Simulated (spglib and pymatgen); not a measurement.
# BaYb2O4 structure problem

```cif
data_Ba4O16Yb8
_chemical_formula_sum 'Ba4 Yb8 O16'
_space_group_name_H-M_alt 'Pnma'
_space_group_IT_number 62
_space_group_name_Hall '-P 2ac 2n'
_cell_length_a 10.37407
_cell_length_b 3.54448
_cell_length_c 12.11522
_cell_angle_alpha 90.000
_cell_angle_beta 90.000
_cell_angle_gamma 90.000
loop_
_space_group_symop_operation_xyz
  'x, y, z'
  '-x, -y, -z'
  '-x+1/2, -y, z+1/2'
  'x+1/2, y, -z+1/2'
  'x+1/2, -y+1/2, -z+1/2'
  '-x+1/2, y+1/2, z+1/2'
  '-x, y+1/2, -z'
  'x, -y+1/2, z'
loop_
_atom_site_label
_atom_site_type_symbol
_atom_site_symmetry_multiplicity
_atom_site_Wyckoff_symbol
_atom_site_fract_x
_atom_site_fract_y
_atom_site_fract_z
_atom_site_occupancy
Ba1 Ba 4 c 0.24845 0.25000 0.15410 1
Yb1 Yb 4 c 0.07796 0.25000 0.89120 1
Yb2 Yb 4 c 0.07896 0.25000 0.39237 1
O1 O 4 c 0.48379 0.25000 0.27797 1
O2 O 4 c 0.06992 0.25000 0.58036 1
O3 O 4 c 0.11847 0.75000 0.01756 1
O4 O 4 c 0.21333 0.75000 0.33331 1
```

Q: Treat the ions as point charges Ba +2, Yb +3, O -2: what are the Madelung potentials and the lattice sum per formula unit?

A: Ewald energy -191.53 eV per BaYb2O4 (-18480 kJ/mol). Potentials: Ba (4c) -18.66 V, Yb (4c at 0.078, 0.250, 0.891) -30.21 V, Yb (4c at 0.079, 0.250, 0.392) -30.05 V, O (4c at 0.484, 0.250, 0.278) 19.99 V, O (4c at 0.070, 0.250, 0.580) 20.57 V, O (4c at 0.118, 0.750, 0.018) 20.87 V, O (4c at 0.213, 0.750, 0.333) 21.05 V (zero of potential: the cell average). This is the point-charge term alone, without repulsion, polarisation or covalency.

Structure: Materials Project mp-754422, relaxed with DFT. By spglib and pymatgen, symprec 0.01 Å.
